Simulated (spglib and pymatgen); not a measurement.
This cell was written in a non-standard basis with a shifted origin.

```xyz
14
Lattice="-1.2678 -2.9779 -6.6043 -3.2683 8.1284 9.2479 4.4406 1.5605 -5.6513" Properties=species:S:1:pos:R:3 pbc="T T T"
Cu     0.7777     3.0996    -5.8900
Cu    -1.1495     4.7415    -2.1652
S      0.7262     7.8518     0.1674
S     -2.1241     5.5719    -0.2815
S     -0.4934     1.4800    -4.9158
S      1.7523     2.2692    -7.7738
S      0.1216     6.3611    -3.1395
S     -1.4975     7.0439     2.9828
S      2.3935     3.7752    -4.4339
S      0.1699     2.9672    -1.6185
Zr     1.4482    -0.1436    -8.6516
Zr    -1.7723     4.6293     2.1002
Zr    -0.1381     0.5651    -2.5238
Zr    -0.7721    -0.9239    -5.8259
```

**Question.** What is the symmetry of this crystal? Give space group, standard cell and sites.

**Answer.** Cubic, point group m-3m, Pearson symbol cF56, spinel structure; the primitive cell holds 14 atoms. Sites, in one of the equivalent choices of origin:

Space group Fd-3m, origin choice 1 (No. 227); a = b = c = 10.401 Å, α = β = γ = 90.00°

| atom | site | symmetry | x | y | z |
|---|---|---|---|---|---|
| Zr | 16c | .-3m | 0.1250 | 0.1250 | 0.1250 |
| Cu | 8b | -43m | 0.5000 | 0.5000 | 0.5000 |
| S | 32e | .3m | 0.3736 | 0.3736 | 0.3736 |

Structure: Materials Project mp-14025, relaxed with DFT. Worked out with spglib and pymatgen to 0.01 Å.
